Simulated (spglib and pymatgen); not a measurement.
# PrScGe in I4/mmm

Space group I4/mmm (No. 139); a = 4.338 Å, b = 4.338 Å, c = 16.119 Å, α = 90.00°, β = 90.00°, γ = 90.00°

```tsv
atom	site	symmetry	x	y	z
Pr	4e	4mm	0.0000	0.0000	0.3229
Sc	4c	mmm.	0.0000	0.5000	0.0000
Ge	4e	4mm	0.0000	0.0000	0.1209
```

The cell is strained by +2 % along [100]; perpendicular directions and fractional coordinates are kept.

### Question
Give the symmetry of the changed crystal and its independent sites.

### Answer
Orthorhombic, point group mmm (order 8, from 16), Pearson symbol oI12. Geometry alone; nothing is said of energy. Sites in one of the equivalent settings:

Space group Immm (No. 71); a = 4.3378 Å, b = 4.4246 Å, c = 16.1194 Å, α = β = γ = 90.00°

| atom | site | symmetry | x | y | z |
|---|---|---|---|---|---|
| Pr | 4i | mm2 | 0.0000 | 0.0000 | 0.3229 |
| Sc | 2b | mmm | 0.5000 | 0.0000 | 0.0000 |
| Sc | 2d | mmm | 0.0000 | 0.5000 | 0.0000 |
| Ge | 4i | mm2 | 0.0000 | 0.0000 | 0.1209 |

The structure is the DFT-relaxed one (GGA, GGA+U or r2SCAN) of Materials Project entry mp-4738. Analysis: spglib and pymatgen, 0.01 Å.
